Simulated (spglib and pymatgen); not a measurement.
MnSe2O5: monoclinic, a = 8.0183 Å, b = 10.9207 Å, c = 5.7834 Å, α = 90.00°, β = 117.71°, γ = 90.00°.

**Question.** Compute d for (1 2 -2) and (-1 -1 2) and their interplanar angle.

**Answer.** d(1 2 -2) = 2.542 Å, d(-1 -1 2) = 2.777 Å, angle between normals 167.0°; both lie in the zone [201].

**Question.** Give the spacings of the planes (-1 -1 3) and (2 3 -1) and the angle between them.

**Answer.** d(-1 -1 3) = 1.842 Å, d(2 3 -1) = 2.655 Å, angle between normals 116.0°; both lie in the zone [-8 5 -1].

**Question.** Give the spacings of the planes (-1 3 3) and (3 -1 -1) and the angle between them.

**Answer.** d(-1 3 3) = 1.662 Å, d(3 -1 -1) = 2.596 Å, angle between normals 107.9°; both lie in the zone [0 1 -1].

The structure is the DFT-relaxed one (GGA, GGA+U or r2SCAN) of Materials Project entry mp-19175. By spglib and pymatgen, symprec 0.01 Å.
